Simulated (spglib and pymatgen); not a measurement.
**WSCl4: one structure**

```cif
data_Cl8S2W2
_chemical_formula_sum 'W2 S2 Cl8'
_space_group_name_H-M_alt 'P-1'
_space_group_IT_number 2
_space_group_name_Hall '-P 1'
_cell_length_a 6.83718
_cell_length_b 8.28247
_cell_length_c 8.38164
_cell_angle_alpha 101.764
_cell_angle_beta 93.247
_cell_angle_gamma 98.921
loop_
_atom_site_label
_atom_site_type_symbol
_atom_site_symmetry_multiplicity
_atom_site_Wyckoff_symbol
_atom_site_fract_x
_atom_site_fract_y
_atom_site_fract_z
_atom_site_occupancy
W1 W 2 i 0.15323 0.21756 0.76163 1
S1 S 2 i 0.67151 0.71220 0.01272 1
Cl1 Cl 2 i 0.16008 0.87479 0.17094 1
Cl2 Cl 2 i 0.82540 0.06159 0.32772 1
Cl3 Cl 2 i 0.37232 0.27062 0.57318 1
Cl4 Cl 2 i 0.03865 0.45782 0.73258 1
```

**Question.** List the strongest reflections for Cu Kα1 radiation (λ = 1.54056 Å).

**Answer.** Simulated powder pattern, Cu Kα1, λ = 1.54056 Å (kinematic, ideal powder, no thermal factors, no anomalous dispersion; the 30 strongest lines at most, above 1 %, up to 2θ = 90°):

| 2θ (°) | I/Imax (%) | hkl |
|---|---|---|
| 11.06 | 8.0 | (010) |
| 13.15 | 42 | (100) |
| 13.72 | 100 | (0 -1 1) |
| 15.70 | 58 | (1 -1 0) |
| 16.27 | 37 | (-1 0 1) |
| 17.10 | 60 | (011) |
| 17.81 | 40 | (101) |
| 18.62 | 23 | (110) |
| 19.67 | 17 | (1 1 -1) |
| 19.77 | 8.2 | (-1 1 1) |
| 21.73 | 29 | (002) |
| 22.23 | 21 | (020) |
| 23.35 | 9.7 | (111) |
| 24.42 | 11 | (-1 0 2) |
| 24.71 | 18 | (1 -2 1) |
| 25.92 | 13 | (1 -1 2) |
| 26.52 | 26 | (102) |
| 27.72 | 14 | (-2 0 1) |
| 27.75 | 6.2 | (-1 2 1) |
| 29.61 | 7.0 | (201) |
| 30.52 | 6.5 | (210) |
| 34.00 | 25 | (1 -3 0) |
| 34.74 | 24 | (2 1 -2) |
| 37.14 | 6.1 | (1 -3 2) |
| 40.63 | 5.8 | (212) |
| 40.64 | 7.4 | (-2 0 3) |
| 44.23 | 7.2 | (-3 0 2) |
| 44.27 | 13 | (1 -4 1)+(0 -4 1) |
| 49.01 | 6.8 | (-3 2 2) |
| 49.78 | 7.1 | (1 4 -2) |

Coordinates from mp-2422943 of the Materials Project (computed, not measured). By spglib and pymatgen, symprec 0.01 Å.
